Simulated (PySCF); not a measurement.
A structure optimised at PBE-D3(BJ)/def2-SVP, used in a PySCF frequency run:

```
C
F 1 1.3836
H 1 1.1120 2 109.33
C 1 1.5470 3 113.22 2 130.56
H 4 1.1088 1 112.73 3 -133.98
H 4 1.1092 5 110.65 1 -133.44
O 4 1.4754 5 110.85 6 -122.59
B 7 1.3714 4 90.23 5 -111.75
F 8 1.3236 7 125.65 4 175.48
```
Charge 0, spin multiplicity 1.

Problem. Write its SMILES and formula.

Solution. FB1OC[C@H]1F, C2H3BF2O

Problem. What are its rotational constants (standard atomic weights)?

Solution. 5.3346, 3.2855, 2.1875 GHz
